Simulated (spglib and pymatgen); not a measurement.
Space group C2/c (No. 15); a = 10.227 Å, b = 9.694 Å, c = 5.400 Å, α = γ = 90.00°, β = 101.91°

```json
[
 {"atom": "Cd", "site": "4e", "symmetry": "2", "x": "0.0000", "y": "0.7106", "z": "0.2500"},
 {"atom": "Cd", "site": "4e", "symmetry": "2", "x": "0.0000", "y": "0.0957", "z": "0.2500"},
 {"atom": "Ge", "site": "8f", "symmetry": "1", "x": "0.2044", "y": "0.4104", "z": "0.2750"},
 {"atom": "O", "site": "8f", "symmetry": "1", "x": "0.1249", "y": "0.2665", "z": "0.1306"},
 {"atom": "O", "site": "8f", "symmetry": "1", "x": "0.1466", "y": "0.5528", "z": "0.0627"},
 {"atom": "O", "site": "8f", "symmetry": "1", "x": "0.1218", "y": "0.0934", "z": "0.6533"}
]
```

Question: Generate every atomic position in the conventional cell.

Answer: 40 atoms, in fractional coordinates:

```
atom       x       y       z
----  ------  ------  ------
Cd    0.0000  0.2894  0.7500
Cd    0.0000  0.7106  0.2500
Cd    0.5000  0.2106  0.2500
Cd    0.5000  0.7894  0.7500
Cd    0.0000  0.0957  0.2500
Cd    0.0000  0.9043  0.7500
Cd    0.5000  0.4043  0.7500
Cd    0.5000  0.5957  0.2500
Ge    0.2044  0.4104  0.2750
Ge    0.2044  0.5896  0.7750
Ge    0.2956  0.0896  0.7250
Ge    0.2956  0.9104  0.2250
Ge    0.7044  0.0896  0.7750
Ge    0.7044  0.9104  0.2750
Ge    0.7956  0.4104  0.2250
Ge    0.7956  0.5896  0.7250
O     0.1250  0.2665  0.1306
O     0.1250  0.7335  0.6306
O     0.3750  0.2335  0.8694
O     0.3750  0.7665  0.3694
O     0.6250  0.2335  0.6306
O     0.6250  0.7665  0.1306
O     0.8750  0.2665  0.3694
O     0.8750  0.7335  0.8694
O     0.1466  0.4472  0.5627
O     0.1466  0.5528  0.0627
O     0.3534  0.0528  0.4373
O     0.3534  0.9472  0.9373
O     0.6466  0.0528  0.0627
O     0.6466  0.9472  0.5627
O     0.8534  0.4472  0.9373
O     0.8534  0.5528  0.4373
O     0.1218  0.0934  0.6533
O     0.1218  0.9066  0.1533
O     0.3782  0.4066  0.3467
O     0.3782  0.5934  0.8467
O     0.6218  0.4066  0.1533
O     0.6218  0.5934  0.6533
O     0.8782  0.0934  0.8467
O     0.8782  0.9066  0.3467
```

Structure: Materials Project mp-2951, relaxed with DFT. By spglib and pymatgen, symprec 0.01 Å.
